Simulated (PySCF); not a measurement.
Gas-phase reaction: 4 PH + 3 H2O ⇌ HPO3 + 3 PH3

Method: PySCF energies plus ideal-gas RRHO corrections (1 bar). † marks an energy on the PBE0/def2-TZVP geometry and frequencies; other levels use their own. 6-31G* has spherical d functions here. Open shells (unrestricted): PH (multiplicity 3); the rest are closed-shell singlets. B3LYP is the form with VWN-RPA correlation. HPO3: computed as isolated molecules; such fragments, hydroxides, amides, oligomers or adducts are transient or little studied in the gas.

HF/6-31G* gives ΔH°(298 K) = -450 kJ.

What do ωB97X-V/def2-TZVP†, B3LYP/def2-TZVP†, PBE0/def2-SVP† give?

ωB97X-V/def2-TZVP†: -983 kJ; B3LYP/def2-TZVP†: -905 kJ; PBE0/def2-SVP†: -827 kJ. For scale, ΔH°(298 K) is -450 kJ at this level, -973 kJ at ωB97M-V/def2-TZVP†, and runs from -1214 to -450 kJ over the 20 levels computed († marks an energy on the PBE0/def2-TZVP geometry).
